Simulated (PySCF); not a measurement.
Gas-phase reaction: 6 GaOH + O₃ = 3 Ga₂O + 3 H₂O₂

Method: PySCF energies (xtb for GFN2) plus ideal-gas RRHO corrections (1 bar). † marks an energy on the PBE0/def2-TZVP geometry and frequencies; other levels use their own. MP2 and CCSD(T) freeze the core. 6-31G* has spherical d functions here. All species are closed-shell singlets. B3LYP is the form with VWN-RPA correlation. Ga: all electrons, no relativistic terms. GaOH: computed as isolated molecules; such fragments, hydroxides, amides, oligomers or adducts are transient or little studied in the gas. MP2 isn't extrapolated to the basis-set limit. CCSD(T) isn't extrapolated to the basis-set limit. Strong static correlation: O₃. Warning, large T1 diagnostic: O₃ (CCSD(T)/def2-SVP†). Warning, point group unlike the PBE0 one: GaOH, H₂O₂ (GFN2-xTB).

```
level               ΔH°(298 K), kJ
------------------  --------------
B3LYP/def2-TZVP†                65
CCSD(T)/def2-SVP†                …
GFN2-xTB                       220
HF/6-31G*                      -78
MP2/def2-SVP†                    …
r2SCAN/def2-TZVP†                …
ωB97X-V/def2-TZVP†              38
```

Q: Some entries are withheld; supply them.

A: 
- CCSD(T)/def2-SVP†, ΔH°(298 K), kJ: 19
- MP2/def2-SVP†, ΔH°(298 K), kJ: 61
- r2SCAN/def2-TZVP†, ΔH°(298 K), kJ: 79
